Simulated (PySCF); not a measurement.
Gas-phase reaction: GeBr2 + 2 NH3 → GeH4 + 2 N + 2 HBr

Computed with PySCF and rigid-rotor harmonic-oscillator thermochemistry at 1 bar. † marks an energy on the PBE0/def2-TZVP geometry and frequencies. Open shells (unrestricted): N (multiplicity 4); the rest are closed-shell singlets. Br, Ge: all electrons, no relativistic terms.

PBE/def2-TZVP† gives ΔH°(298 K) = 1202 kJ.

Q: What do PBE0/def2-SVP†, BLYP/def2-TZVP†, ωB97X-V/def2-TZVP† give?

A: PBE0/def2-SVP†: 1089 kJ; BLYP/def2-TZVP†: 1164 kJ; ωB97X-V/def2-TZVP†: 1101 kJ. For scale, ΔH°(298 K) is 1202 kJ at this level, 1119 kJ at ωB97M-V/def2-TZVP†, and runs from 519 to 1903 kJ over the 20 levels computed.
